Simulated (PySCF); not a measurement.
Gas-phase reaction: 4 SiH2 + H2 = 2 Si2H5

Energies from PySCF, thermal terms from the rigid-rotor harmonic-oscillator model, ideal gas at 1 bar. † marks an energy on the PBE0/def2-TZVP geometry and frequencies; other levels use their own. MP2 freezes the core. 6-31G* has spherical d functions here. Open shells (unrestricted): Si2H5 (multiplicity 2); the rest are closed-shell singlets. B3LYP is the form with VWN-RPA correlation. Si2H5: computed as isolated molecules; such fragments, hydroxides, amides, oligomers or adducts are transient or little studied in the gas. MP2 isn't extrapolated to the basis-set limit; its ΔH°(298 K) is -653.5 kJ in def2-SVP and -660.9 kJ in def2-TZVPP. The harmonic model lacks anharmonicity and excited electronic states, which grow with temperature; levels with a mode under 35 cm⁻¹ are left out. Internal rotation in Si2H5 is treated as a harmonic vibration of one conformer, which makes the entropy rough.

```tsv
level	ΔE electronic, kJ	ΔH°(298 K), kJ	ΔS°(298 K), J/K	ΔG°(1600 K), kJ
B3LYP/6-31G*	-642	-601	-377	-16
BLYP/def2-TZVP†	-601	-561	-376	22
HF/6-31G*	-669	-624	-382	-26
HF/def2-TZVP†	-682	-641	-376	-59
MP2/def2-SVP†	-694	-654	-376	-71
PBE/def2-SVP	-715	-675	-374	-98
PBE/def2-TZVP†	-705	-665	-376	-82
ωB97M-V/def2-TZVP†	-633	-592	-376	-10
ωB97X-V/def2-TZVP†	-701	-661	-376	-78
```
ΔH° is lowest at PBE/def2-SVP and highest at BLYP/def2-TZVP†. No reference value is set beside these.
